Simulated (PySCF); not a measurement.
Gas-phase reaction: SnH2Cl2 + H = SnH3Cl + Cl

Method: PySCF energies plus ideal-gas RRHO corrections (1 bar). † marks an energy on the PBE0/def2-TZVP geometry and frequencies; other levels use their own. CCSD(T) freezes the core. Open shells (unrestricted): H (multiplicity 2), Cl (multiplicity 2, electronic degeneracy 6); the rest are closed-shell singlets. Spin-orbit splitting is ignored; it lowers the true energy and changes the entropy of Cl. B3LYP is the form with VWN-RPA correlation. Sn: scalar-relativistic def2 core potential, no spin-orbit coupling. SnH2Cl2, SnH3Cl: computed as isolated molecules; such fragments, hydroxides, amides, oligomers or adducts are transient or little studied in the gas. CCSD(T) isn't extrapolated to the basis-set limit; its ΔH°(298 K) is 49.2 kJ in def2-SVP and 58.9 kJ in def2-TZVPP. The harmonic model lacks anharmonicity and excited electronic states, which grow with temperature; levels with a mode under 35 cm⁻¹ are left out. Soft modes under 120 cm⁻¹ make the harmonic entropy rough for SnH2Cl2.

```tsv
level	ΔE electronic, kJ	ΔH°(298 K), kJ	ΔS°(298 K), J/K	ΔG°(600 K), kJ
B3LYP/def2-TZVP†	44	55	15	47
BLYP/def2-TZVP†	47	58	15	50
CCSD(T)/def2-SVP†	38	49	15	42
HF/def2-TZVP†	35	46	15	38
M06-2X/def2-TZVP†	77	88	15	80
PBE/def2-TZVP†	74	85	15	78
PBE0/def2-TZVP	67	78	15	71
ωB97M-V/def2-TZVP†	64	75	15	67
```
ΔH° is lowest at HF/def2-TZVP† and highest at M06-2X/def2-TZVP†. No reference value is set beside these.
